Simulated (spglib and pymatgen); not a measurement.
**TbAl₃: one structure**

A powder of TbAl3 is trigonal.

Simulated powder pattern, Fe Kα, λ = 1.93735 Å (kinematic, ideal powder, no thermal factors, no anomalous dispersion; the 18 strongest lines at most, above 1 %, up to 2θ = 90°):

| 2θ (°) | I/Imax (%) |
|---|---|
| 22.05 | 21 |
| 24.59 | 64 |
| 26.35 | 30 |
| 30.57 | 78 |
| 32.96 | 72 |
| 37.05 | 100 |
| 38.15 | 21 |
| 44.98 | 51 |
| 46.04 | 26 |
| 47.88 | 54 |
| 48.77 | 70 |
| 50.42 | 69 |
| 54.24 | 21 |
| 56.38 | 25 |
| 62.04 | 48 |
| 66.78 | 19 |
| 78.91 | 39 |
| 86.27 | 20 |

### Question
What lattice and cell parameters give these lines?

### Answer
Centring R, a = b = 6.097 Å, c = 35.810 Å, α = β = 90.00°, γ = 120.00°. Lines: 22.05° (0 1 -1 2), 24.59° (1 0 -1 4), 26.35° (0 1 -1 5), 30.57° (1 0 -1 7), 32.96° (0 1 -1 8), 37.05° (1 1 -2 0), 38.15° (1 0 -1 10), 44.98° (0 2 -2 4), 46.04° (2 0 -2 5), 47.88° (0 0 0 15), 48.77° (0 2 -2 7), 50.42° (2 0 -2 8), 54.24° (0 2 -2 10), 56.38° (2 0 -2 11), 62.04° (1 1 -2 15), 66.78° (3 0 -3 0), 78.91° (2 2 -4 0), 86.27° (3 0 -3 15)+(0 3 -3 15). The structure behind the pattern has space group R-3m, hexagonal axes (No. 166); the lines alone need not fix it.

The structure is the DFT-relaxed one (GGA, GGA+U or r2SCAN) of Materials Project entry mp-1189958. Worked out with spglib and pymatgen to 0.01 Å.
